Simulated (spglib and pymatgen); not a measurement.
# K6Si2O7: one structure

An unreduced description of a crystal follows.

```xyz
30
Lattice="-6.3168 6.2176 0.3684 -1.0578 -1.7073 10.6780 5.0887 5.9604 -13.3449" Properties=species:S:1:pos:R:3 pbc="T T T"
K      0.3082     3.8251    -2.5158
K     -2.8685     9.2540    -4.2909
K     -1.1575     6.2195    -4.4000
K     -2.0042     3.3765     2.9178
K     -0.8986     7.9886    -1.4513
K      0.0320     8.4468    -6.8137
K     -0.8814     1.5977    -0.1021
K     -4.2976     7.0082    -2.2566
K     -1.0085     0.3487     5.2135
K      1.0553     1.7155     2.7488
K      0.0970     4.9607     0.8443
K     -2.9624     6.6218     1.0134
O     -2.2914     3.9351     0.3355
O      3.5660     6.8025   -10.9200
O     -0.3028     8.7891    -3.9756
O      1.6284     2.5739     0.2025
O     -4.9465     5.1743     5.7985
O      3.4843     5.5087    -5.6071
O      1.4420     6.1094    -7.2513
O     -1.0387    11.1113    -9.9462
O      1.0064     4.5604    -5.0694
O     -3.5355     5.7634     3.5597
O      0.6733     9.2025    -9.3407
O     -3.2774     9.3806    -1.6680
O      1.5908     7.1489    -4.7913
O     -1.8557     5.4841    -1.8464
Si     2.7914     3.5065    -0.4651
Si    -4.6986     4.8308     4.2273
Si    -2.7307     4.2680    -1.1956
Si     1.8814     5.7765    -5.7202
```

**Question.** Determine the space group and list the independent atoms.

**Answer.** Monoclinic, point group 2/m, Pearson symbol mP30; the primitive cell holds 30 atoms. Sites, in one of the equivalent choices of origin:

Space group P2₁/c (No. 14); a = 6.438 Å, b = 8.871 Å, c = 10.865 Å, α = γ = 90.00°, β = 124.88°

```tsv
atom	site	symmetry	x	y	z
K	4e	1	0.7927	0.4734	0.0444
K	4e	1	0.0291	0.3510	0.4139
K	4e	1	0.3968	0.2818	0.2773
Si	4e	1	0.6742	0.1361	0.1258
O	2b	-1	0.5000	0.5000	0.5000
O	4e	1	0.2596	0.5817	0.2124
O	4e	1	0.0726	0.6589	0.3727
O	4e	1	0.4946	0.2854	0.0652
```

Coordinates from mp-30990 of the Materials Project (computed, not measured). (spglib and pymatgen; tolerance 0.01 Å.)
